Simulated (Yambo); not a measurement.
Yambo run on GaSb (wurtzite, space group P6_3mc, No. 186). The wavefunctions come from this Quantum ESPRESSO step (PBE, PseudoDojo stringent norm-conserving files, scalar-relativistic):

```
&CONTROL
  calculation = 'nscf'
  pseudo_dir = './pseudo'
  outdir = './out'
/
&SYSTEM
  ibrav = 0
  nat = 4
  ntyp = 2
  ecutwfc = 114.0
  ecutrho = 456.0
  occupations = 'fixed'
  force_symmorphic = .true.
  nbnd = 398
/
&ELECTRONS
  conv_thr = 4e-09
  diago_full_acc = .true.
  diago_thr_init = 1e-08
/
ATOMIC_SPECIES
Ga 69.7230 Ga.upf
Sb 121.7600 Sb.upf
CELL_PARAMETERS angstrom
  4.309038187203   0.000000000000   0.000000000000
 -2.154519093602   3.731736535995   0.000000000000
  0.000000000000   0.000000000000   7.092081640000
ATOMIC_POSITIONS crystal
Ga   0.666666667000   0.333333333000   0.500380197700
Ga   0.333333333667   0.666666666333   0.000380197700
Sb   0.666666667000   0.333333333000   0.874519802300
Sb   0.333333333667   0.666666666333   0.374519802300
K_POINTS automatic
3 3 2 0 0 0
```

Yambo input:

```
rim_cut
gw0
dyson
el_el_corr
HF_and_locXC
ppa
em1d
RandQpts= 1000000
RandGvec= 1 Ry
EXXRLvcs= 114 Ry
VXCRLvcs= 456 Ry
Chimod= "HARTREE"
% BndsRnXp
 17 | 397 |
%
NGsBlkXp= 12 Ry
% LongDrXp
 1.0 | 1.0 | 1.0 |
%
PPAPntXp= 27.2114 eV
% GbndRnge
 1 | 397 |
%
GTermKind= "BG"
DysSolver= "n"
ExtendOut
% QPkrange
 1 | 1 | 44 | 45 |
 2 | 2 | 44 | 45 |
 5 | 5 | 44 | 45 |
 6 | 6 | 44 | 45 |
%
```

k points by index: 1 = Γ, 2 = A, 5 = K, 6 = H.

Table of the .qp output:

```
#    K-point    Band    Eo [eV]    E [eV]    E-Eo [eV]    Vxc [eV]    Vnlxc [eV]    Sc|Eo [eV]    Sc|E [eV]    dSc/dw|Eo [eV]    Re(Z)    Im(Z)
#
    1    44    0.000000    -0.527663    -0.527663    -13.29000    -14.66311    0.716127    0.845441    -6.667919    0.803184    -0.001253
    1    45    0.071223    0.239208    0.167985    -14.63996    -10.64601    -3.784304    -3.825969    -6.745857    0.801341    -0.001250
    2    44    -0.756881    -1.331221    -0.574340    -12.70906    -14.37109    0.944134    1.087693    -6.800802    0.800046    -0.001289
    2    45    0.801182    0.811536    0.010354    -12.19023    -8.105702    -4.071608    -4.074175    -6.680602    0.802883    -0.001301
    5    44    -2.736990    -3.393966    -0.656976    -11.25145    -13.34768    1.268689    1.439256    -7.063888    0.793905    -0.001329
    5    45    1.734756    1.383838    -0.350918    -8.717833    -5.244859    -3.903678    -3.823893    -6.188678    0.814709    -0.001289
    6    44    -1.750323    -2.305377    -0.555053    -12.13339    -13.80103    0.971572    1.112593    -6.912639    0.797424    -0.001314
    6    45    1.397967    1.284879    -0.113088    -11.35594    -7.616839    -3.879145    -3.852187    -6.492060    0.807375    -0.001258
```
(The two width columns are left out.) Convergence of these settings isn't established.

Spin-orbit coupling is not included.

Geometry relaxed with PBEsol.

This is not the ordinary phase of the substance; no match was found in the copy of COD used, and its stability was not checked.
